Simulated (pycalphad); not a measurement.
# Phase fractions of Zn-18.9Sn (at.%)

Computed with pycalphad from the COST 507 light-alloy database (1999), at 1 atm. The data set is of 1999 and partly superseded. Phase fractions are per mole of atoms.

```csv
T (K),liquid,hcp (Zn),bct (Sn)
650,1.000,-,-
630,0.501,0.499,-
610,0.383,0.617,-
590,0.329,0.671,-
570,0.294,0.706,-
550,0.270,0.730,-
530,0.252,0.748,-
510,0.237,0.763,-
490,0.226,0.774,-
470,-,0.810,0.190
450,-,0.810,0.190
430,-,0.810,0.190
410,-,0.810,0.190
390,-,0.810,0.190
370,-,0.810,0.190
350,-,0.811,0.189
330,-,0.811,0.189
310,-,0.811,0.189
```
